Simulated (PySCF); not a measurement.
Gas-phase reaction: trisilylamine + 3 SiH₂ → N + 3 Si₂H₅

Energies from PySCF, thermal terms from the rigid-rotor harmonic-oscillator model, ideal gas at 1 bar. † marks an energy on the PBE0/def2-TZVP geometry and frequencies; other levels use their own. MP2 freezes the core. 6-31G* has spherical d functions here. Open shells (unrestricted): N (multiplicity 4), Si₂H₅ (multiplicity 2); the rest are closed-shell singlets. Si₂H₅: computed as isolated molecules; such fragments, hydroxides, amides, oligomers or adducts are transient or little studied in the gas. MP2 isn't extrapolated to the basis-set limit.

```tsv
level	ΔH°(298 K), kJ
HF/6-31G*	85
M06-2X/def2-TZVP†	441
MP2/def2-SVP†	352
PBE/def2-TZVP†	(withheld)
PBE0/def2-TZVP	(withheld)
LDA/def2-TZVP†	(withheld)
```

Q: Some entries are withheld; supply them.

A: 
- PBE/def2-TZVP†, ΔH°(298 K), kJ: 369
- PBE0/def2-TZVP, ΔH°(298 K), kJ: 337
- LDA/def2-TZVP†, ΔH°(298 K), kJ: 456
